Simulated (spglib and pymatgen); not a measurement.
```cif
data_Ce8Ir12Si20
_chemical_formula_sum 'Ce8 Si20 Ir12'
_space_group_name_H-M_alt 'Ibam'
_space_group_IT_number 72
_space_group_name_Hall '-I 2 2c'
_cell_length_a 10.01236
_cell_length_b 11.56987
_cell_length_c 5.89644
_cell_angle_alpha 90.000
_cell_angle_beta 90.000
_cell_angle_gamma 90.000
loop_
_space_group_symop_operation_xyz
  'x, y, z'
  '-x, -y, -z'
  '-x, -y, z'
  'x, y, -z'
  'x, -y, -z+1/2'
  '-x, y, z+1/2'
  '-x, y, -z+1/2'
  'x, -y, z+1/2'
  'x+1/2, y+1/2, z+1/2'
  '-x+1/2, -y+1/2, -z+1/2'
  '-x+1/2, -y+1/2, z+1/2'
  'x+1/2, y+1/2, -z+1/2'
  'x+1/2, -y+1/2, -z'
  '-x+1/2, y+1/2, z'
  '-x+1/2, y+1/2, -z'
  'x+1/2, -y+1/2, z'
loop_
_atom_site_label
_atom_site_type_symbol
_atom_site_symmetry_multiplicity
_atom_site_Wyckoff_symbol
_atom_site_fract_x
_atom_site_fract_y
_atom_site_fract_z
_atom_site_occupancy
Ce1 Ce 8 j 0.26975 0.13158 0.00000 1
Si1 Si 4 b 0.00000 0.50000 0.25000 1
Si2 Si 8 g 0.00000 0.22657 0.25000 1
Si3 Si 8 j 0.34688 0.39279 0.00000 1
Ir1 Ir 4 a 0.00000 0.00000 0.25000 1
Ir2 Ir 8 j 0.11398 0.36104 0.00000 1
```

Problem. What layers does a cut along (100) meet, and what is the surface unit cell?

Solution. Surface mesh 5.896 Å × 11.570 Å, angle 90.0°, area 68.22 Å². The stacking repeats (up to a lateral shift) every 5.006 Å. Layers (atoms within 0.1 Å grouped), per mesh:

```
layer  height (Å)    atoms  gap to next (Å)
-----  ----------  -------  ---------------
1            0.00      Ir2             0.39
2            0.39      Si2             0.77
3            1.16      Ce2             0.40
4            1.56      Ce2             0.77
5            2.33      Si2             0.39
6            2.72      Ir2             1.14
7            3.86  Ir2 Si6             1.14
```

Structure: Materials Project mp-1105703, relaxed with DFT. Worked out with spglib and pymatgen to 0.01 Å.
